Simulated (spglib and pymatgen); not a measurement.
## Yb(GeRu)₂: a form to analyse

```yaml
crystal:
  lattice:
    - [-2.13849, 2.13849, 4.96124]
    - [2.13849, -2.13849, 4.96124]
    - [2.13849, 2.13849, -4.96124]
  atoms:
    - { symbol: Yb, position: [0.00000, 0.00000, 0.00000] }
    - { symbol: Ge, position: [0.63113, 0.63113, 0.00000] }
    - { symbol: Ge, position: [0.36887, 0.36887, 0.00000] }
    - { symbol: Ru, position: [0.25000, 0.75000, 0.50000] }
    - { symbol: Ru, position: [0.75000, 0.25000, 0.50000] }
```

**Question.** Give it as an XYZ file.

**Answer.** 
```xyz
5
Lattice="-2.1385 2.1385 4.9612 2.1385 -2.1385 4.9612 2.1385 2.1385 -4.9612" Properties=species:S:1:pos:R:3 pbc="T T T"
Yb     0.0000     0.0000     0.0000
Ge     0.0000     0.0000     6.2624
Ge     0.0000     0.0000     3.6601
Ru     2.1385     0.0000     2.4806
Ru     0.0000     2.1385     2.4806
```

Coordinates from mp-21366 of the Materials Project (computed, not measured). (spglib and pymatgen; tolerance 0.01 Å.)
